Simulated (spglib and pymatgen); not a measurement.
# Dy₂Zn₁₇ in P6₃/mmc

Space group P6₃/mmc (No. 194); a = 8.846 Å, b = 8.846 Å, c = 8.657 Å, α = 90.00°, β = 90.00°, γ = 120.00°

| atom | site | symmetry | x | y | z |
|---|---|---|---|---|---|
| Dy | 2b | -6m2 | 0.0000 | 0.0000 | 0.2500 |
| Dy | 2d | -6m2 | 0.6667 | 0.3333 | 0.2500 |
| Zn | 12j | m.. | 0.0396 | 0.3684 | 0.2500 |
| Zn | 6g | .2/m. | 0.5000 | 0.5000 | 0.5000 |
| Zn | 12k | .m. | 0.3240 | 0.1620 | 0.0205 |
| Zn | 4f | 3m. | 0.3333 | 0.6667 | 0.1018 |

Generate every atomic position in the conventional cell.

38 atoms, in fractional coordinates:

```tsv
atom	x	y	z
Dy	0.0000	0.0000	0.2500
Dy	0.0000	0.0000	0.7500
Dy	0.3333	0.6667	0.7500
Dy	0.6667	0.3333	0.2500
Zn	0.0396	0.3684	0.2500
Zn	0.0396	0.6712	0.2500
Zn	0.3288	0.3684	0.2500
Zn	0.3288	0.9604	0.2500
Zn	0.3684	0.0396	0.7500
Zn	0.3684	0.3288	0.7500
Zn	0.6316	0.6712	0.2500
Zn	0.6316	0.9604	0.2500
Zn	0.6712	0.0396	0.7500
Zn	0.6712	0.6316	0.7500
Zn	0.9604	0.3288	0.7500
Zn	0.9604	0.6316	0.7500
Zn	0.0000	0.5000	0.0000
Zn	0.0000	0.5000	0.5000
Zn	0.5000	0.0000	0.0000
Zn	0.5000	0.0000	0.5000
Zn	0.5000	0.5000	0.0000
Zn	0.5000	0.5000	0.5000
Zn	0.1620	0.3240	0.5205
Zn	0.1620	0.3240	0.9795
Zn	0.1620	0.8380	0.5205
Zn	0.1620	0.8380	0.9795
Zn	0.3240	0.1620	0.0205
Zn	0.3240	0.1620	0.4795
Zn	0.6760	0.8380	0.5205
Zn	0.6760	0.8380	0.9795
Zn	0.8380	0.1620	0.0205
Zn	0.8380	0.1620	0.4795
Zn	0.8380	0.6760	0.0205
Zn	0.8380	0.6760	0.4795
Zn	0.3333	0.6667	0.1018
Zn	0.3333	0.6667	0.3982
Zn	0.6667	0.3333	0.6018
Zn	0.6667	0.3333	0.8982
```

The structure is the DFT-relaxed one (GGA, GGA+U or r2SCAN) of Materials Project entry mp-570071. (spglib and pymatgen; tolerance 0.01 Å.)
